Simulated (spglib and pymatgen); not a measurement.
## Tm$_{6}$FeBi$_{2}$: one structure

A powder of Tm6FeBi2 is hexagonal.

Simulated powder pattern, Cu Kα, λ = 1.54184 Å (kinematic, ideal powder, no thermal factors, no anomalous dispersion; the 18 strongest lines at most, above 1 %, up to 2θ = 90°):

```csv
2θ (°),I/Imax (%)
21.39,7.2
30.65,100
33.21,52
33.41,55
38.05,32
40.02,33
43.58,21
44.22,5.8
51.38,12
56.00,26
59.21,18
59.72,8.7
61.15,22
64.20,21
72.00,9.1
74.34,7.1
76.79,8.5
86.37,5.6
```

### Question
Index the lines and give the lattice centring and cell parameters.

### Answer
Centring P, a = 8.193 Å, b = 8.193 Å, c = 4.154 Å, α = 90.00°, β = 90.00°, γ = 120.00°. Lines: 21.39° (0001), 30.65° (1 1 -2 1), 33.21° (2 0 -2 1), 33.41° (2 1 -3 0), 38.05° (3 0 -3 0), 40.02° (2 1 -3 1), 43.58° (0002), 44.22° (2 2 -4 0), 51.38° (3 1 -4 1), 56.00° (2 1 -3 2), 59.21° (3 0 -3 2), 59.72° (4 1 -5 0), 61.15° (3 2 -5 1), 64.20° (4 1 -5 1), 72.00° (1 1 -2 3), 74.34° (4 2 -6 1), 76.79° (4 1 -5 2), 86.37° (4 2 -6 2). The structure behind the pattern has space group P-62m (No. 189); the lines alone need not fix it.

Coordinates from mp-1206935 of the Materials Project (computed, not measured). (spglib and pymatgen; tolerance 0.01 Å.)
